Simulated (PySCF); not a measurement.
Gas-phase reaction: GaH3.NH3 + 4 GaH + 2 N2 ⇌ 5 GaNH2

Energies from PySCF, thermal terms from the rigid-rotor harmonic-oscillator model, ideal gas at 1 bar. † marks an energy on the PBE0/def2-TZVP geometry and frequencies. MP2 freezes the core. All species are closed-shell singlets. B3LYP is the form with VWN-RPA correlation. Ga: all electrons, no relativistic terms. Adducts (GaH3.NH3) have no counterpoise correction, and HF, PBE, BLYP, B3LYP and PBE0 lack dispersion. GaH3.NH3, GaH, GaNH2: computed as isolated molecules; such fragments, hydroxides, amides, oligomers or adducts are transient or little studied in the gas. MP2 isn't extrapolated to the basis-set limit.

ωB97X-V/def2-TZVP† gives ΔH°(298 K) = -365 kJ.

Task: What do B3LYP/def2-TZVP†, PBE/def2-TZVP†, MP2/def2-TZVPP† give?

Result: B3LYP/def2-TZVP†: -386 kJ; PBE/def2-TZVP†: -430 kJ; MP2/def2-TZVPP†: -401 kJ. For scale, ΔH°(298 K) is -365 kJ at this level, -378 kJ at ωB97M-V/def2-TZVP†, and runs from -772 to -134 kJ over the 20 levels computed.
